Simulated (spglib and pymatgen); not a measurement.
**MoPd₄ in R-3m**

Space group R-3m, hexagonal axes (No. 166); a = b = 2.7959 Å, c = 34.2639 Å, α = β = 90.00°, γ = 120.00°

```tsv
atom	site	symmetry	x	y	z
Mo	3a	-3m	0.0000	0.0000	0.0000
Pd	6c	3m	0.0000	0.0000	0.3982
Pd	6c	3m	0.0000	0.0000	0.2004
```

What layers does a cut along (012) meet, and what is the surface unit cell?

Surface mesh 2.796 Å × 11.535 Å, angle 90.0°, area 32.25 Å². The stacking repeats (up to a lateral shift) every 2.397 Å. Layers (atoms within 0.1 Å grouped), per mesh:

```csv
layer,height (Å),atoms,gap to next (Å)
1,0.00,Mo,0.49
2,0.49,Pd,0.47
3,0.96,Pd,0.48
4,1.44,Pd,0.47
5,1.91,Pd,0.49
```

The structure is the DFT-relaxed one (GGA, GGA+U or r2SCAN) of Materials Project entry mp-1221442. Analysis: spglib and pymatgen, 0.01 Å.
